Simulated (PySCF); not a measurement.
Gas-phase reaction: 2 GaF3 + 3 C3H7 (i-propyl) = 2 Ga(CH3)3 + 3 CHF2

Energies from PySCF, thermal terms from the rigid-rotor harmonic-oscillator model, ideal gas at 1 bar. † marks an energy on the PBE0/def2-TZVP geometry and frequencies; other levels use their own. CCSD(T) freezes the core. 6-31G* has spherical d functions here. Open shells (unrestricted): C3H7 (i-propyl) (multiplicity 2), CHF2 (multiplicity 2); the rest are closed-shell singlets. B3LYP is the form with VWN-RPA correlation. Ga: all electrons, no relativistic terms. Methyl groups turn as free rotors in Ga(CH3)3. CHF2: computed as isolated molecules; such fragments, hydroxides, amides, oligomers or adducts are transient or little studied in the gas. CCSD(T) isn't extrapolated to the basis-set limit. The harmonic model lacks anharmonicity and excited electronic states, which grow with temperature; levels with a mode under 35 cm⁻¹ are left out. Internal rotation in C3H7 (i-propyl) is treated as a harmonic vibration of one conformer, which makes the entropy rough.

ΔH° and ΔS° at 298 K: B3LYP/6-31G* 708 kJ, 18 J/K; B3LYP/def2-TZVP† 712 kJ, 13 J/K; BLYP/def2-TZVP† 698 kJ, 13 J/K; CCSD(T)/def2-SVP† 783 kJ, 13 J/K; HF/6-31G* 778 kJ, 28 J/K.

With the heat capacities included, give log10 K (1 bar) at 500, 800, 1400, 1600, 1800 K from B3LYP/6-31G*, B3LYP/def2-TZVP†, BLYP/def2-TZVP†, CCSD(T)/def2-SVP†, HF/6-31G*.


```
T (K)  B3LYP/6-31G*  B3LYP/def2-TZVP†  BLYP/def2-TZVP†  CCSD(T)/def2-SVP†  HF/6-31G*
-----  ------------  ----------------  ---------------  -----------------  ---------
500           -73.1             -73.7            -72.3              -81.2      -79.8
800           -45.5             -46.0            -45.1              -50.6      -49.5
1400          -26.0             -26.3            -25.8              -29.0      -28.0
1600          -22.7             -23.1            -22.6              -25.4      -24.5
1800          -20.3             -20.6            -20.2              -22.7      -21.8
```
